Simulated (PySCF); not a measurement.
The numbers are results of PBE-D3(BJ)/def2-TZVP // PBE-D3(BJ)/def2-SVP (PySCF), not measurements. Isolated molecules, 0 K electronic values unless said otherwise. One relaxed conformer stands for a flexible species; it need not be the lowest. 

Reference species: [Zr(OH)4] (neutral, multiplicity 1).

- mean distance from the central atom to its bonded neighbours: 1.939 Å
- coordination number: 4

Changed species: [Zr(OH)3(NH2)] (1 of 4 OH replaced by NH2; the reference has 0 of 4 OH replaced by NH2).

### Question
What does the change do to the mean distance from the central atom to its bonded neighbours and coordination number?

### Answer
the mean distance from the central atom to its bonded neighbours rises by 0.036 Å, to 1.975 Å; the coordination number hardly moves.
